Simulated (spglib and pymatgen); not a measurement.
Film: PrMnSi2, Cmcm (No. 63), a = 4.0873 Å, b = 17.6384 Å, c = 3.9887 Å, α = β = γ = 90.00°.

Substrate: ZnO, P6₃mc (No. 186), a = b = 3.2373 Å, c = 5.2221 Å, α = β = 90.00°, γ = 120.00°; face (100).

How well do low-index faces of PrMnSi2 match ZnO (100)? Give a small common cell within about 3 % in length and 1 % in angle.

Several could match; the one computed here: lattice matching after Zur and McGill, cells up to 250 Å², about 3 % in length and 1 % in angle, strain as put on the film; geometry alone, chemistry at the interface ignored.

```tsv
film face	film meshes	substrate meshes	area (Å²)	side 1 (Å)	side 2 (Å)	angle (°)	strain 1 (%)	strain 2 (%)
(100)	none	–	–	–	–	–	–	–
(010)	10	10	169.1	8.32	20.33	89.3	+1.8	+1.9
(001)	none	–	–	–	–	–	–	–
(110)	none	–	–	–	–	–	–	–
```

ZnO: The structure is the DFT-relaxed one (GGA, GGA+U or r2SCAN) of Materials Project entry mp-2133.

The structure is the DFT-relaxed one (GGA, GGA+U or r2SCAN) of Materials Project entry mp-1080530. Worked out with spglib and pymatgen to 0.01 Å.
